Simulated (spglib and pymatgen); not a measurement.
**Ca₃Mn₃N₅ in P-1**

Space group P-1 (No. 2); a = 5.691 Å, b = 6.783 Å, c = 8.353 Å, α = 107.39°, β = 106.14°, γ = 93.84°

| atom | site | symmetry | x | y | z |
|---|---|---|---|---|---|
| Ca | 2i | 1 | 0.1923 | 0.5912 | 0.3992 |
| Ca | 2i | 1 | 0.3403 | 0.1293 | 0.1232 |
| Ca | 2i | 1 | 0.3545 | 0.3283 | 0.8017 |
| Mn | 2i | 1 | 0.0963 | 0.6782 | 0.0334 |
| Mn | 2i | 1 | 0.3086 | 0.0462 | 0.4335 |
| Mn | 2i | 1 | 0.8920 | 0.1311 | 0.2851 |
| N | 2i | 1 | 0.0599 | 0.8834 | 0.2161 |
| N | 2i | 1 | 0.1843 | 0.2976 | 0.4945 |
| N | 2i | 1 | 0.2318 | 0.4655 | 0.1026 |
| N | 2i | 1 | 0.6103 | 0.0563 | 0.3753 |
| N | 2i | 1 | 0.7298 | 0.2303 | 0.0843 |

### Question
Do the factor-group analysis of the Γ-point phonons.

### Answer
Point group -1, 22 atoms in the primitive cell, 66 modes. Γ = 33Ag + 33Au. Acoustic: 3Au. IR active: 30Au. Raman active: 33Ag. Silent: none. (Labels as in phonopy's character tables, standard setting.)

The structure is the DFT-relaxed one (GGA, GGA+U or r2SCAN) of Materials Project entry mp-1245445. (spglib and pymatgen; tolerance 0.01 Å.)
